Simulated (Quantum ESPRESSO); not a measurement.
## EuAl2: which magnetic order is lowest

Aim: find out which collinear order of EuAl2 costs least.

Calculated with Quantum ESPRESSO 7.5; PBE with U = 6 eV on Eu f (atomic projectors); plane waves with SSSP 1.3 efficiency PBE potentials, no spin-orbit coupling.

This is a report of a sequence of runs, with most program output left out.

**1. Starting point**

Symmetry: Fd-3m, No. 227, cubic system. The conventional cell has a = 8.130 Å, b = 8.130 Å, c = 8.130 Å, α = 90.00°, β = 90.00°, γ = 90.00°. Nearest to Eu lie 12 Al at 3.37 Å and 4 Eu at 3.52 Å. Nearest to Al lie 6 Al at 2.87 Å and 6 Eu at 3.37 Å. Farther neighbours are not listed.

The cell comes from the Crystallography Open Database.

**2. Run 1 (ferro ++)**

The signs are those of the starting moments on the seeded atoms, the atoms that are given a moment.

File pw.in:

```
&CONTROL
  calculation = 'scf'
  prefix = 'pwscf'
  outdir = './tmp'
  pseudo_dir = './pseudo'
  disk_io = 'nowf'
/
&SYSTEM
  ibrav = 0
  celldm(1) = 8
  nat = 6
  ntyp = 2
  ecutwfc = 50
  ecutrho = 400
  nbnd = 40
  occupations = 'smearing'
  smearing = 'fd'
  degauss = 0.00367493
  nspin = 2
  starting_magnetization(1) = 0.4118
  starting_magnetization(2) = 0
/
&ELECTRONS
  conv_thr = 1.2d-08
  electron_maxstep = 150
  mixing_beta = 0.3
/
ATOMIC_SPECIES
Eu    151.9640 Eu.paw.z_17.atompaw.wentzcovitch.v1.2.upf
Al     26.9815 Al.pbe-n-kjpaw_psl.1.0.0.UPF
CELL_PARAMETERS alat
   0.0000000000000    0.9602761410169    0.9602761410169
   0.9602761410169    0.0000000000000    0.9602761410169
   0.9602761410169    0.9602761410169    0.0000000000000
ATOMIC_POSITIONS crystal
Eu      0.0000000000    0.0000000000    0.0000000000
Eu      0.2500000000    0.2500000000    0.2500000000
Al      0.6250000000    0.6250000000    0.6250000000
Al      0.1250000000    0.6250000000    0.6250000000
Al      0.6250000000    0.6250000000    0.1250000000
Al      0.6250000000    0.1250000000    0.6250000000
K_POINTS automatic
8 8 8 0 0 0
HUBBARD {atomic}
U Eu-4f 6.0000
```

On the command line:

```
$ OMP_NUM_THREADS=1 mpirun -n 4 pw.x -nk 4 -in pw.in > pw.out
```

It took 2.9 min on 4 MPI ranks of Arm Neoverse V2, shared host; peak memory 1.9 GiB.

Spin moment in the atom's sphere by atom:

```csv
atom,spin moment in the atom's sphere (μB)
Eu1,6.95
Eu2,6.95
Al3,-0.01
Al4,-0.01
Al5,-0.01
Al6,-0.01
```

Numbers from this step:

```
smearing term TS       : 0.02735 eV
magnetization          : 14.34 μB
absolute magnetization : 14.47 μB
final state            : ferromagnetic
```

Spin density in the ac plane of a cell with a along [110], b along [-110] and c along [001] of the cube at fractional y = 0.000, with atoms of Eu and Al within 0.2 Å of it.

Ten even steps from '0' (0.0 e/Å³) to '9' (8.0 e/Å³), each cell a mean:
```
00000000000000000000000000000000
00000000000000000000000000000000
00000000000000000000000000000000
00000001210000000000000121000000
00000026740000000000002674000000
00000028950000000000002895000000
00000014520000000000001452000000
00000000000000000000000000000000
00000000000000000000000000000000
42000000000000144200000000000014
95000000000000289500000000000028
84000000000000268400000000000026
21000000000000022100000000000002
00000000000000000000000000000000
00000000000000000000000000000000
00000000000000000000000000000000
00000000000000000000000000000000
00000000000000000000000000000000
00000000000000000000000000000000
00000000000000000000000000000000
00000000000000000000000000000000
00000000000000000000000000000000
```
Columns run along a (11.5 Å), rows up along c (8.1 Å), edges of the conventional cell, whose origin can differ from the input's. Atoms in or near the plane, at fractional coordinates: Eu at (0.00, 0.50), Eu at (0.50, 0.50), Eu at (0.25, 0.75), Eu at (0.75, 0.75), Al at (0.12, 0.12), Al at (0.62, 0.12), Al at (0.38, 0.12), Al at (0.88, 0.12).

Valence density in the ac plane of a cell with a along [110], b along [-110] and c along [001] of the cube at fractional y = 0.000, with atoms of Eu and Al within 0.2 Å of it. It is the smooth field of the valence electrons, not physical close to the nuclei.

Ten steps, logarithmic in the rise over the least value, from '_' (0 e/Å³) to '@' (11 e/Å³), each cell a mean:
```
............__________......................__________..........
........______......______..............______......______......
......____..::====--..____............____..::====--..____......
......____::++####**==..____..........____::++####**==..____....
....____..==##@@@@%%++::______......____..==##@@@@%%++::______..
________..==##@@@@%%**::________________..==##@@@@%%**::________
________..--**%%%%##++::________________..--**%%%%##++::________
::::______..==++**++--______..::::::______..==++**++--______..::
**++::______..::::::______..==++**++::______..::::::______..==++
%%##++::________________..--**%%%%##++::________________..--**%%
@@%%**::________________..==##@@@@%%**::________________..==##@@
@@%%**::______......____..==##@@@@%%**::______......____..==##@@
##**==..____..........____::++####**==..____..........____::++##
==--..______..........____..::====--..______..........____..::==
....______..............______......______..............______..
______......................__________......................____
................................................................
......____............____............____............____......
........::__........__..::__............::__........__..::__....
....__..::__........__..::__........__..::__........__..::__....
......____............____............____............____......
................................................................
```
Columns run along a (11.5 Å), rows up along c (8.1 Å), edges of the conventional cell, whose origin can differ from the input's. Atoms in or near the plane, at fractional coordinates: Eu at (0.00, 0.50), Eu at (0.50, 0.50), Eu at (0.25, 0.75), Eu at (0.75, 0.75), Al at (0.12, 0.12), Al at (0.62, 0.12), Al at (0.38, 0.12), Al at (0.88, 0.12).

**3. Run 2, typed as antiferro +−**

pw.in: that of step 2 with these lines changed.

```diff
@@ -11,6 +11,6 @@
   nat = 6
-  ntyp = 2
+  ntyp = 3
   ecutwfc = 50
   ecutrho = 400
-  nbnd = 40
+  nbnd = 33
   occupations = 'smearing'
@@ -20,3 +20,4 @@
   starting_magnetization(1) = 0.4118
-  starting_magnetization(2) = 0
+  starting_magnetization(2) = -0.4118
+  starting_magnetization(3) = 0
 /
@@ -28,3 +29,4 @@
 ATOMIC_SPECIES
-Eu    151.9640 Eu.paw.z_17.atompaw.wentzcovitch.v1.2.upf
+Eu1   151.9640 Eu.paw.z_17.atompaw.wentzcovitch.v1.2.upf
+Eu2   151.9640 Eu.paw.z_17.atompaw.wentzcovitch.v1.2.upf
 Al     26.9815 Al.pbe-n-kjpaw_psl.1.0.0.UPF
@@ -35,4 +37,4 @@
 ATOMIC_POSITIONS crystal
-Eu      0.0000000000    0.0000000000    0.0000000000
-Eu      0.2500000000    0.2500000000    0.2500000000
+Eu1     0.0000000000    0.0000000000    0.0000000000
+Eu2     0.2500000000    0.2500000000    0.2500000000
 Al      0.6250000000    0.6250000000    0.6250000000
@@ -44,2 +46,3 @@
 HUBBARD {atomic}
-U Eu-4f 6.0000
+U Eu1-4f 6.0000
+U Eu2-4f 6.0000
```

Elapsed: 2.6 min, on 4 MPI ranks; peak memory 1.9 GiB.

Spin moment in the atom's sphere by atom:

```csv
atom,spin moment in the atom's sphere (μB)
Eu1,6.93
Eu2,-6.93
Al3,0.00
Al4,0.00
Al5,0.00
Al6,0.00
```

Read from the output:

* smearing term TS: 0.02385 eV
* magnetization: 0 μB
* absolute magnetization: 14.4 μB
* final state: antiferromagnetic

Spin density in the ac plane of a cell with a along [110], b along [-110] and c along [001] of the cube at fractional y = 0.000, with atoms of Eu and Al within 0.2 Å of it.

Ten even steps from '0' (-8.0 e/Å³) to '9' (7.9 e/Å³), each cell a mean:
```
55555555555555555555555555555555
55555555555555555555555555555555
55555544445555555555554444555555
55555444344555555555544434455555
55555431134455555555543113445555
55555430024455555555543002445555
55555442234555555555544223455555
55555544444555555555554444455555
55555554455555555555555445555555
76555555555555577655555555555557
97555555555555699755555555555569
97555555555555689755555555555568
65555555555555566555555555555556
55555555555555555555555555555555
55555555555555555555555555555555
55555555555555555555555555555555
55555555555555555555555555555555
55555555555555555555555555555555
55555555555555555555555555555555
55555555555555555555555555555555
55555555555555555555555555555555
55555555555555555555555555555555
```
Columns run along a (11.5 Å), rows up along c (8.1 Å), edges of the conventional cell, whose origin can differ from the input's. Atoms in or near the plane, at fractional coordinates: Eu at (0.00, 0.50), Eu at (0.50, 0.50), Eu at (0.25, 0.75), Eu at (0.75, 0.75), Al at (0.12, 0.12), Al at (0.62, 0.12), Al at (0.38, 0.12), Al at (0.88, 0.12).

Valence density in the ac plane of a cell with a along [110], b along [-110] and c along [001] of the cube at fractional y = 0.000, with atoms of Eu and Al within 0.2 Å of it. It is the smooth field of the valence electrons, not physical close to the nuclei.

Values in units of 1e0 e/Å³, 12 rows by 16 columns, each cell a mean:
```
0.2 0.2 0.1 0.1 0.1 0.1 0.2 0.2 0.2 0.2 0.1 0.1 0.1 0.1 0.2 0.2
0.2 0.1 0.2 0.9 1.2 0.2 0.1 0.2 0.2 0.1 0.2 0.9 1.2 0.2 0.1 0.2
0.1 0.1 0.5 5.5 7.1 1.0 0.1 0.1 0.1 0.1 0.5 5.5 7.1 1.0 0.1 0.1
0.1 0.1 0.4 4.3 5.6 0.8 0.1 0.1 0.1 0.1 0.4 4.3 5.6 0.8 0.1 0.1
1.2 0.2 0.1 0.4 0.6 0.1 0.1 0.9 1.2 0.2 0.1 0.4 0.6 0.1 0.1 0.9
7.1 1.0 0.1 0.1 0.1 0.1 0.5 5.5 7.1 1.0 0.1 0.1 0.1 0.1 0.5 5.5
5.5 0.8 0.1 0.2 0.2 0.1 0.4 4.2 5.5 0.8 0.1 0.2 0.2 0.1 0.4 4.2
0.6 0.2 0.1 0.2 0.2 0.1 0.1 0.4 0.6 0.2 0.1 0.2 0.2 0.1 0.1 0.4
0.1 0.1 0.2 0.2 0.2 0.2 0.2 0.1 0.1 0.1 0.2 0.2 0.2 0.2 0.2 0.1
0.2 0.2 0.1 0.2 0.2 0.2 0.1 0.2 0.2 0.2 0.1 0.2 0.2 0.2 0.1 0.2
0.2 0.2 0.2 0.2 0.2 0.2 0.2 0.2 0.2 0.2 0.2 0.2 0.2 0.2 0.2 0.2
0.2 0.2 0.2 0.2 0.2 0.2 0.2 0.2 0.2 0.2 0.2 0.2 0.2 0.2 0.2 0.2
```
Columns run along a (11.5 Å), rows up along c (8.1 Å), edges of the conventional cell, whose origin can differ from the input's. Atoms in or near the plane, at fractional coordinates: Eu at (0.00, 0.50), Eu at (0.50, 0.50), Eu at (0.25, 0.75), Eu at (0.75, 0.75), Al at (0.12, 0.12), Al at (0.62, 0.12), Al at (0.38, 0.12), Al at (0.88, 0.12).

**4. Start 3: antiferro q=(0,0,1/2) +−−+**

This order needs a doubled cell of 12 atoms. The wavevector q is in fractions of the reciprocal vectors of the crystal's primitive cell, as the cells of these inputs are built from it; moments change sign between cells as cos(2π q·R).

File pw.in:

```
&CONTROL
  calculation = 'scf'
  prefix = 'pwscf'
  outdir = './tmp'
  pseudo_dir = './pseudo'
  disk_io = 'nowf'
/
&SYSTEM
  ibrav = 0
  celldm(1) = 8
  nat = 12
  ntyp = 3
  ecutwfc = 50
  ecutrho = 400
  nbnd = 61
  occupations = 'smearing'
  smearing = 'fd'
  degauss = 0.00367493
  nspin = 2
  starting_magnetization(1) = 0.4118
  starting_magnetization(2) = -0.4118
  starting_magnetization(3) = 0
/
&ELECTRONS
  conv_thr = 2.4d-08
  electron_maxstep = 150
  mixing_beta = 0.3
/
ATOMIC_SPECIES
Eu1   151.9640 Eu.paw.z_17.atompaw.wentzcovitch.v1.2.upf
Eu2   151.9640 Eu.paw.z_17.atompaw.wentzcovitch.v1.2.upf
Al     26.9815 Al.pbe-n-kjpaw_psl.1.0.0.UPF
CELL_PARAMETERS alat
   0.0000000000000    0.9602761410169    0.9602761410169
   0.9602761410169    0.0000000000000    0.9602761410169
   1.9205522820337    1.9205522820337    0.0000000000000
ATOMIC_POSITIONS crystal
Eu1     0.0000000000    0.0000000000    0.0000000000
Eu2     0.0000000000    0.0000000000    0.5000000000
Eu2     0.2500000000    0.2500000000    0.1250000000
Eu1     0.2500000000    0.2500000000    0.6250000000
Al      0.6250000000    0.6250000000    0.3125000000
Al      0.6250000000    0.6250000000    0.8125000000
Al      0.1250000000    0.6250000000    0.3125000000
Al      0.1250000000    0.6250000000    0.8125000000
Al      0.6250000000    0.6250000000    0.0625000000
Al      0.6250000000    0.6250000000    0.5625000000
Al      0.6250000000    0.1250000000    0.3125000000
Al      0.6250000000    0.1250000000    0.8125000000
K_POINTS automatic
8 8 4 0 0 0
HUBBARD {atomic}
U Eu1-4f 6.0000
U Eu2-4f 6.0000
```

Elapsed: 15 min, on 4 MPI ranks; peak memory 4.2 GiB.

Spin moment in the atom's sphere by atom:

```csv
atom,spin moment in the atom's sphere (μB)
Eu1,6.92
Eu2,-6.92
Eu3,-6.92
Eu4,6.92
Al5,0.01
Al6,-0.01
Al7,0.01
Al8,-0.01
Al9,0.00
Al10,0.00
Al11,0.01
Al12,-0.01
```

This step gave:

```
smearing term TS       : 0.05114 eV
magnetization          : 0 μB
absolute magnetization : 28.57 μB
final state            : antiferromagnetic
```

**5. Run 4, typed as no spin polarisation**

File pw.in:

```
&CONTROL
  calculation = 'scf'
  prefix = 'pwscf'
  outdir = './tmp'
  pseudo_dir = './pseudo'
  disk_io = 'nowf'
/
&SYSTEM
  ibrav = 0
  celldm(1) = 8
  nat = 6
  ntyp = 2
  ecutwfc = 50
  ecutrho = 400
  nbnd = 33
  occupations = 'smearing'
  smearing = 'fd'
  degauss = 0.00367493
/
&ELECTRONS
  conv_thr = 1.2d-08
  electron_maxstep = 150
  mixing_beta = 0.3
/
ATOMIC_SPECIES
Eu    151.9640 Eu.paw.z_17.atompaw.wentzcovitch.v1.2.upf
Al     26.9815 Al.pbe-n-kjpaw_psl.1.0.0.UPF
CELL_PARAMETERS alat
   0.0000000000000    0.9602761410169    0.9602761410169
   0.9602761410169    0.0000000000000    0.9602761410169
   0.9602761410169    0.9602761410169    0.0000000000000
ATOMIC_POSITIONS crystal
Eu      0.0000000000    0.0000000000    0.0000000000
Eu      0.2500000000    0.2500000000    0.2500000000
Al      0.6250000000    0.6250000000    0.6250000000
Al      0.1250000000    0.6250000000    0.6250000000
Al      0.6250000000    0.6250000000    0.1250000000
Al      0.6250000000    0.1250000000    0.6250000000
K_POINTS automatic
8 8 8 0 0 0
HUBBARD {atomic}
U Eu-4f 6.0000
```

Run time: 2.2 min. Hardware: 4 MPI ranks; peak memory 1.6 GiB; 8.7 min of CPU time.

Numbers from this step:

```yaml
smearing_term_ts: 0.5939 eV
final_state: non-magnetic (no spin polarisation)
```

**6. Energies of the orders**

An order is kept where moments of 0.15 μB or more survive with the typed signs; meshes match where a doubled cell samples the same k points as the first cell.

Orders:

```csv
start,final state,typed order kept,energy over the lowest (meV a seeded atom),largest site moment (μB),net moment (μB a cell of the first run),mesh matched,CPU time (s)
ferro ++,ferromagnetic,yes,1.271,6.952,14.34,yes,687.7
antiferro +-,antiferromagnetic,yes,0,6.932,0,yes,619.9
"antiferro q=(0,0,1/2) +--+",antiferromagnetic,yes,11.81,6.92,0,yes,3517
no spin polarisation,non-magnetic,-,16589,0,0,yes,519.8
```

**7. Occupations of the corrected shells in the lowest state**

Occupations of the Hubbard shells:

```csv
block,type,shell,spin,electrons,occupation numbers
1,Eu1,4f,up,6.895,0.984 0.984 0.984 0.984 0.984 0.984 0.989
1,Eu1,4f,down,0.0101,0.001 0.001 0.001 0.001 0.002 0.002 0.002
2,Eu2,4f,up,0.0101,0.001 0.001 0.001 0.001 0.002 0.002 0.002
2,Eu2,4f,down,6.895,0.984 0.984 0.984 0.984 0.984 0.984 0.989
```

**8. What came out**

```yaml
lowest_state_found: antiferromagnetic (from antiferro +-)
largest_site_moment: 6.93 μB
next_state_with_moments: ferromagnetic, 1.27 meV a seeded atom higher
state_without_moments_under_the_same_u: 16589 meV a seeded atom higher
```

**Reading.** The two lowest states lie so close that the mesh, the smearing, the functional or spin–orbit coupling could swap them. Under a U the spinless run pays the Hubbard penalty of a partly filled shell, so its energy overstates what forming the moments gains. This is the lowest of 4 collinear or spinless starts, no proof of the ground state. The 4f shell is half filled, so the spin-only picture is fair. In another run degenerate orbitals of a corrected shell are partly filled, so under the U its energy may be too high.

[Logs and program files are shortened in this print: banners, set-up blocks, solver, clock and traceback lines can be left out without a mark of their own.]

[Logs are printed without paths, hosts, clocks, repeated set-up lines and the standing remarks that a program may print on its own settings, such as how far it seeks lower states.]

[Hosts, paths, dates, database ids (printed as entryN), source tags and the programs' standing remarks are cut or masked in the printed files.]

[Where a cell is said to come from a database of computed structures, the database is the Materials Project.]
